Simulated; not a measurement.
Input for Al4Li, SMILES [Al]12[Al]3[Al]4[Al]1[Li-]234 (connectivity only; charge and spin as stated), charge -1, multiplicity 1, CAM-B3LYP/def2-SVPD. Geometry: ωB97X-D3(BJ)/def2-SVPD. The geometry has at least one imaginary mode, so it is a saddle point at that level.

Input for the program:
```yaml
crystal:
  periodic: [false, false, false]
  atoms:
    - {symbol: Al, position_ang: [1.26648651, -1.26648651, -0.12280872]}
    - {symbol: Al, position_ang: [1.26648652, 1.26648651, -0.12280871]}
    - {symbol: Al, position_ang: [-1.26648651, 1.26648651, -0.12280872]}
    - {symbol: Al, position_ang: [-1.26648652, -1.26648651, -0.12280871]}
    - {symbol: Li, position_ang: [0.00000000, -0.00000001, 2.12868437]}
basis:
  gaussian:
    orbitals: def2-SVPD
hamiltonian:
  xc: {name: CAM-B3LYP}
total_charge: -1
```

It prints:

```
WARN dft: RAYON_NUM_THREADS=1 ignored (pool sized by the plan → 1); use --threads N
Functional definition: CAM-B3LYP
integrals: 0.07 GiB planned
1101 factors; their error is unknown
integrals: 0.10 GiB planned
481 factors; integrals over basis functions are off by at most 2.2e-5 eV
mean field: 0.59 GiB planned
mean field evaluation 1: about -26582.5809 eV, gradient 4.6e0 eV
mean field evaluation 2: about -26582.7276 eV, gradient 1.5e0 eV
mean field evaluation 4: about -26582.7492 eV, gradient 1.8e-1 eV
mean field evaluation 8: about -26582.9018 eV, gradient 2.7e-2 eV
mean field evaluation 16: about -26582.9018 eV, gradient 6.3e-6 eV
mean field -26582.90178935 eV, -976.9036222205 hartree, gradient 6.3e-6 eV, S^2 0.000000; 0 other end points of the search recorded, 0 dependent functions left out
reference -26582.90189514 eV, -976.9036261084 hartree; 28, 28 occupied and 80, 80 virtual orbitals, 1101 factors
Total energy: -26582.90189514 eV, -976.9036261084 hartree
```

The calculation finished and met its thresholds.

Cost: roughly 3 core-seconds.
